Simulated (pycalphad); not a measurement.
# Effect of Cu content in Cr-Cu

CALPHAD calculation (pycalphad, COST 507 light-alloy database (1999)), 1 atm. The data set is of 1999 and partly superseded. Amounts are mole fractions of atoms.

```
alloy             liquidus (K)  first solid  solidus (K)           phases at 790 K
----------------  ------------  -----------  -----------  ------------------------
Cr-0.19Cu (at.%)          2176          bcc         1344  bcc 1.00, fcc under 0.01
Cr-0.57Cu (at.%)          2169          bcc         1344        bcc 0.99, fcc 0.01
Cr-0.76Cu (at.%)             …          bcc            …        bcc 0.99, fcc 0.01
Cr-1.14Cu (at.%)          2159          bcc         1344        bcc 0.99, fcc 0.01
Cr-1.52Cu (at.%)          2153          bcc         1348        bcc 0.98, fcc 0.02
```

Question: Fill in the missing entries.

Answer: 
- Cr-0.76Cu (at.%), liquidus (K): 2166
- Cr-0.76Cu (at.%), solidus (K): 1345
